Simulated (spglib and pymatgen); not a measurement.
```cif
data_Al2Si2Tb
_chemical_formula_sum 'Tb1 Al2 Si2'
_space_group_name_H-M_alt 'P-3m1'
_space_group_IT_number 164
_space_group_name_Hall '-P 3 2"'
_cell_length_a 4.17879
_cell_length_b 4.17879
_cell_length_c 6.62184
_cell_angle_alpha 90.000
_cell_angle_beta 90.000
_cell_angle_gamma 120.000
loop_
_atom_site_label
_atom_site_type_symbol
_atom_site_symmetry_multiplicity
_atom_site_Wyckoff_symbol
_atom_site_fract_x
_atom_site_fract_y
_atom_site_fract_z
_atom_site_occupancy
Tb1 Tb 1 a 0.00000 0.00000 0.00000 1
Al1 Al 2 d 0.66667 0.33333 0.35713 1
Si1 Si 2 d 0.33333 0.66667 0.26210 1
```

### Question
What layers does a cut along (110) meet, and what is the surface unit cell?

### Answer
Surface mesh 6.622 Å × 7.238 Å, angle 90.0°, area 47.93 Å². The stacking repeats (up to a lateral shift) every 2.089 Å. Layers (atoms within 0.1 Å grouped), per mesh:

```tsv
layer	height (Å)	atoms	gap to next (Å)
1	0.00	Tb Al2 Si2	2.09
```

Structure: Materials Project mp-10436, relaxed with DFT. Worked out with spglib and pymatgen to 0.01 Å.
